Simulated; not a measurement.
Output of an unnamed-code run (abridged):

```
WARN output.stress: scf.convergence.dr2_threshold = 1e-7 eV (the SCF's general default) is looser than the 2e-10 eV advised for a printed stress (1e-10 eV for …
WARN output.stress: scf.exx.energy_threshold = 1e-6 eV is looser than the 2e-8 eV advised for a stress under a hybrid functional (1e-8 eV for each atom of the …
WARN dft: RAYON_NUM_THREADS=1 ignored (pool sized by the plan → 1); use --threads N
Pseudopotentials: kind: paw
Pseudopotential: Na, paw, valence charge 9
Pseudopotential: H, paw, valence charge 1
Crystal: 2 atoms, lattice volume = 25.806 Å³
Basis set: ecut = 420 eV, 485 PW (Γ), exchange–correlation on 40×40×40 points (8 copies of the dense FFT grid, shifted against one another)
Bands: 9, of which v1, the nominal top of the filled ones, is band 5 counted from 1 (4 counted from 0)
Symmetry: 1 space group operations
Space group: P1 (ITA 1), of the structure as read, at distance tolerance 3.0e-5 Å
k-points: 172 of 343 (time reversal used)
PAW frozen core: Na, regenerated for the run's functional, and the local potential with it
Initial density: superposition of atomic densities (neutral atoms: chi_scale 0, normalization atom), corrected by the library's trained network
Initial wavefunctions: pseudopotential atomic-orbital guess
Eigensolver: davidson
Functional: x = pbe(κ = 0.804, μ = 0.2195149727645171), c = pbe(β = 0.06672455060314922), warm-up for x = pbe(κ = 0.804, μ = 0.2195149727645171) + 0.25 (exact − pbe) at short range (hse, ω = 0.20786987370883472 Å⁻¹), c = pbe(β = [...]
   [... inner SCF lines left out ...]
SCF 1 stopped early in 2 iterations: F = -1502.365058 eV  dr2 = 2.87e-4
Functional: x = pbe(κ = 0.804, μ = 0.2195149727645171) + 0.25 (exact − pbe) at short range (hse, ω = 0.20786987370883472 Å⁻¹), c = pbe(β = 0.06672455060314922); HSE06 as pw.x's `hse` composes it (authors' and Libxc's form: `xc: wpbeh`)
Exchange kernel: α = 0.2500, screened, ω = 0.2079 Å⁻¹, Wigner–Seitz truncation, v(0) = 1045.8371 eV·Å³, q-mesh 7×7×7, nearest image of the exchange supercell L = 20.69 Å, pair-density grid 15×15×15, without the augmentation charges, whose exchange [...]
SCF 2 converged in 5 iterations: F = -1502.584692 eV  dr2 = 8.90e-8
hybrid outer 1: dexx = +1.301e-3 eV, tail = 5.21e-6 eV
Exchange kernel: α = 0.2500, screened, ω = 0.2079 Å⁻¹, Wigner–Seitz truncation, v(0) = 1045.8371 eV·Å³, q-mesh 7×7×7, nearest image of the exchange supercell L = 20.69 Å, pair-density grid 15×15×15, without the augmentation charges, whose exchange [...]
SCF 3 converged in 4 iterations: F = -1502.584632 eV  dr2 = 4.52e-10
hybrid outer 2: dexx = +5.595e-8 eV, tail = 3.17e-9 eV, Δε = 2.41e-3 eV (about 8.63e-5 eV left of the loop's levels), ΔF = 1.27e-4 eV/Å (tail 1.63e-4)
hybrid SCF converged: 2 outer / 9 inner (+2 warm-up), last move |dexx| = 5.59e-8 eV, tail = 3.17e-9 eV
Stability not checked (fock_operator)
Free energy (F): -1502.584632 eV
Frozen-core exchange: fock
Harris-Foulkes:  -1502.584632 eV  (|F-HF|=7.57e-10)
Internal energy: -1502.584632 eV  (E = F + TS)
E sigma→0 (E₀):  -1502.584632 eV
Fermi energy:    3.805992 eV
--- Per-component energies (eV) ---
  E_band       = -253.896002
  E_kinetic    = 134.591176
  E_local      = -1307.231818  (includes V_loc(G=0)·N_el)
  E_nonlocal   = 116.614082
  E_hartree    = 467.459904
  E_xc         = -39.040716
  E_vxc        = -49.722431  (∫ρ·V_xc dr)
  E_exx        = -44.620659  (= α·E_x^exact, valence–valence)
  E_paw        = -228.337127  (= ΣΔE_a)
  E_vpaw       = 6.175053  (= ΣTr[D̂ρ^β])
  E_aug_tail   = -0.001247  (compensation charges beyond the density's cutoff)
  E_ewald      = -601.984315
  E_core_change = -0.033912  (= ΣΔE_core)
  E_smearing   = -0.000000  (= −TS)
  E_closure    = -0.000000  (closes the sum)
  Σ components = -1502.584632   (vs F -1502.584632, Δ=0.00e0)
--- Forces (eV/Å), atoms counted from 1 ---
  atom   1  Na    -0.01625627    -0.01593560    -0.00239320
  atom   2  H      0.01626675     0.01594561     0.00239356
  max |Σ_I F_I| component: 1.05e-5 eV/Å
--- Stress (GPa, compression-positive) ---
       -0.280748       0.028311       0.004229
        0.028311      -0.281013       0.004145
        0.004229       0.004145      -0.287075
  P = ⅓ Tr σ = -0.2829 GPa (-2.829 kbar)
  The stress holds the Pulay correction. Without it, at fixed plane waves, as pw.x and ABINIT print it: P = -0.3388 GPa
--- Band table (eV; the first three rows and the last of 172) ---
  k-point 0: bands = ["-54.0283", "-24.1183", "-24.1182", "-24.1180", "-3.5956", "12.9475", "14.9344", "14.9379", "16.6244"]
  k-point 1: bands = ["-54.0258", "-24.1510", "-24.1154", "-24.1154", "-3.2443", "10.8883", "14.0340", "15.2749", "16.8754"]
  k-point 2: bands = ["-54.0201", "-24.2245", "-24.1090", "-24.1090", "-2.2714", "7.5377", "14.5322", "16.2770", "17.5724"]
  k-point 171: bands = ["-54.0108", "-24.2718", "-24.1324", "-24.1289", "-0.5735", "5.8576", "12.8372", "14.6357", "17.0103"]
```

The structure:

```xyz
2
Lattice="2.9551 0.0000 0.0000 0.0000 2.9551 0.0000 0.0000 0.0000 2.9551" Properties=species:S:1:pos:R:3 pbc="T T T"
Na     0.0193     0.0189     0.0028
H      1.4583     1.4587     1.4748
```

### Question
What input produced this log?

### Answer
Other spellings and defaults could give the same log, and not every line can be read from it. The input that was run (DFT, HSE06, plane waves, default PAW files made with PBE):

Input for the unnamed code:
```yaml
# NaH
crystal:
  lattice:
    - [2.955120, 0.000000, 0.000000]
    - [0.000000, 2.955120, 0.000000]
    - [0.000000, 0.000000, 2.955120]
  atoms:
    - { symbol: Na, position: [0.006526, 0.006395, 0.000950] }
    - { symbol: H, position: [0.493474, 0.493605, 0.499050] }
basis:
  ecutwfc: 420.0
kpoints:
  mp_grid: { grid: [7, 7, 7] }
hamiltonian:
  xc: hse06
  pseudopotentials: { kind: paw }
scf:
  occupations: { method: fermi_dirac, width: 0.02 }
output:
  forces: true
  eigenvalues: true
  stress: true
```

The starting cell comes from a database of computed structures (which also holds hypothetical and non-ambient phases and stackings), without a prior relaxation at this level. Its atoms were displaced at random from the sites of space group no. 221. The unnamed code's pressure includes its estimate of the finite-basis (Pulay) stress. Another mesh or the band path of this cell gives a smaller gap, so this value is not converged in the mesh.

The unnamed code is a program for electronic structure.
